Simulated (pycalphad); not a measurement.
CALPHAD calculation (pycalphad, COST 507 light-alloy database (1999)), 1 atm. These are 1990s assessments: newer ones move some temperatures and phases. Phase fractions are per mole of atoms. Kinetics are ignored, which matters at the lower temperatures.

Give the equilibrium state of Ti-5.64Ta (at.%) at 730 K.

hcp, fraction 0.955, with 2.2 Ta at.%; bcc, fraction 0.045, with 77.9 Ta at.%.

Give the equilibrium state of Ti-5.64Ta (at.%) at 2010 K.


```
T = 2010.00 K, P = 101325 Pa, N = 1 mol of atoms
G = -130328 J/mol, H = 73291 J/mol, S = 101.30 J/(mol K)  (SER reference)
chemical potentials (J/mol): Ti -127984, Ta -169541
phase             fraction      x(Ti)      x(Ta)
LIQUID              0.9589     0.9450     0.0550
BCC_A2              0.0411     0.9119     0.0881
```

BCC_A2 is bcc.
